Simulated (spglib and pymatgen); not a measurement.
```
CELL_PARAMETERS angstrom
      4.16302     0.00000     0.00000
     -2.08151     3.60528     0.00000
      0.00000     0.00000     5.69830
ATOMIC_POSITIONS crystal
  Sn 0.33333 0.66667 0.23547
  Sn 0.66667 0.33333 0.76453
  Pd 0.00000 0.00000 0.00000
  Au 0.00000 0.00000 0.50000
```

Problem. Compute the reciprocal basis b1, b2, b3 (a_i·b_j = 2π δ_ij).

Solution. rows in 1/Å:
```
1.5093  0.8714  0.0000
0.0000  1.7428  0.0000
0.0000  0.0000  1.1026
```

Zone volume 2.900 Å⁻³.

Problem. How many irreducible k-points remain of a Γ-centred 12×12×6 mesh, with time reversal?

Solution. 100 of 864.

The structure is the DFT-relaxed one (GGA, GGA+U or r2SCAN) of Materials Project entry mp-1218970. Analysis: spglib and pymatgen, 0.01 Å.
